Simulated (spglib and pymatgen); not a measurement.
A powder of Hf3Al3C5 is hexagonal.

Simulated powder pattern, Cu Kα, λ = 1.54184 Å (kinematic, ideal powder, no thermal factors, no anomalous dispersion; the 18 strongest lines at most, above 1 %, up to 2θ = 90°):

```csv
2θ (°),I/Imax (%)
6.47,100
31.35,4.1
32.72,26
32.76,8.8
33.88,25
37.02,20
38.95,17
39.56,6.6
41.07,8.0
43.38,7.5
54.06,5.0
55.47,14
55.91,4.1
57.05,4.5
63.35,5.4
65.93,8.0
66.60,3.9
70.25,7.5
```

**Question.** Assign Miller indices and find the cell.

**Answer.** Centring P, a = 3.3133 Å, b = 3.3133 Å, c = 27.3397 Å, α = 90.00°, β = 90.00°, γ = 120.00°. Lines: 6.47° (0002), 31.35° (1 0 -1 1), 32.72° (1 0 -1 3), 32.76° (0 0 0 10), 33.88° (1 0 -1 4), 37.02° (1 0 -1 6), 38.95° (1 0 -1 7), 39.56° (0 0 0 12), 41.07° (1 0 -1 8), 43.38° (1 0 -1 9), 54.06° (1 0 -1 13), 55.47° (1 1 -2 0), 55.91° (1 1 -2 2), 57.05° (1 0 -1 14), 63.35° (1 0 -1 16), 65.93° (1 1 -2 10), 66.60° (2 0 -2 4), 70.25° (1 1 -2 12). The structure behind the pattern has space group P6₃/mmc (No. 194); the lines alone need not fix it.

Structure: Materials Project mp-642493, relaxed with DFT. (spglib and pymatgen; tolerance 0.01 Å.)
